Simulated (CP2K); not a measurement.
## Several settings converged on a (001) slab of Si2Ru (cut from a parent of space group no. 123; 3 atoms in the cell)

```
CELL_PARAMETERS angstrom
      2.88863     0.00000     0.00000
      0.00000     2.88863     0.00000
      0.00000     0.00000    16.96001
ATOMIC_POSITIONS crystal
  Si 0.50000 0.50000 0.41274
  Si 0.50000 0.50000 0.58726
  Ru 0.00000 0.00000 0.50000
```

Base method: CP2K with LDA (Pade form), GPW, DZVP-MOLOPT-SR-GTH basis, GTH-PADE potentials (GTH_POTENTIALS).

Base settings: CUTOFF = 500 Ry; REL_CUTOFF = 50 Ry; SMEAR/METHOD = FERMI_DIRAC; ELECTRONIC_TEMPERATURE = 1160.45 K; KPOINTS/SCHEME = MONKHORST-PACK 5 5 1; XC_FUNCTIONAL = PADE; Si/BASIS_SET = DZVP-MOLOPT-SR-GTH-q4; Si/POTENTIAL = GTH-PADE-q4; Ru/BASIS_SET = DZVP-MOLOPT-SR-GTH-q16; Ru/POTENTIAL = GTH-PADE-q16.

**The vacuum**

The mesh stays at the base's, so the ladder's end is converged at best in this setting alone.

Only quantities that move along the ladder and can be compared are tabulated; forces are left out, as grid noise moves with the cell.

```csv
vacuum between outermost atoms (Å),free energy less the last step's (meV/atom)
3.0,-551.12
4.0,-176.06
5.0,-52.10
6.0,-13.83
7.0,-3.06
8.0,-0.55
10.0,-0.01
12.0,0.00
14.0,0.00
17.0,0.00
20.0,0.00
25.0,0.00
30.0,0.00
```

Smallest vacuum between outermost atoms (Å) that holds the free energy within 1 meV/atom of the last step, with all finer ones: 8.0; the step before is off by 3.1 meV/atom.

**The k-point mesh**

Moved along: GAMMA_CENTERED.

Only quantities that move along the ladder and can be compared are tabulated.

| KPOINTS/SCHEME | free energy less the last step's (meV/atom) | largest difference of a force vector from the last step's (eV/Å) |
|---|---|---|
| MONKHORST-PACK 2 2 1 | -68.77 | 0.160 |
| MONKHORST-PACK 3 3 1 | 221.74 | 0.653 |
| MONKHORST-PACK 4 4 1 | -25.02 | 0.461 |
| MONKHORST-PACK 5 5 1 | 27.74 | 0.055 |
| MONKHORST-PACK 6 6 1 | -8.77 | 0.029 |
| MONKHORST-PACK 7 7 1 | -1.28 | 0.031 |
| MONKHORST-PACK 8 8 1 | 2.03 | 0.035 |
| MONKHORST-PACK 10 10 1 | -0.37 | 0.010 |
| MONKHORST-PACK 11 11 1 | -0.07 | 0.001 |
| MONKHORST-PACK 13 13 1 | -0.12 | 0.010 |
| MONKHORST-PACK 15 15 1 | -0.10 | 0.001 |
| MONKHORST-PACK 18 18 1 | -0.05 | 0.004 |
| MONKHORST-PACK 21 21 1 | -0.04 | 0.000 |
| MONKHORST-PACK 25 25 1 | 0.00 | 0.000 |
| MONKHORST-PACK 29 29 1 | 0.00 | 0.000 |

Coarsest KPOINTS/SCHEME that holds the free energy within 1 meV/atom of the last step, with all finer ones: MONKHORST-PACK 10 10 1; the step before is off by 2.0 meV/atom.

Coarsest KPOINTS/SCHEME that holds the forces within 0.02 eV/Å of the last step, with all finer ones: MONKHORST-PACK 10 10 1; the step before is off by 0.035 eV/Å.

On the base run: the starting cell comes from a database of computed structures (which also holds hypothetical and non-ambient phases and stackings), without a prior relaxation at this level. The slab is cut from that crystal, and its faces are unrelaxed. Its lattice was rescaled by up to half a per cent. Spin polarisation is off. Values carry the incompleteness of an atom-centred basis. Without a gap this mesh is coarse (it stands for a supercell whose shortest in-plane vector is 14 Å).

Left out of this page: 1 run of the series outside the window shown, repeating another row's setting, or not comparable.
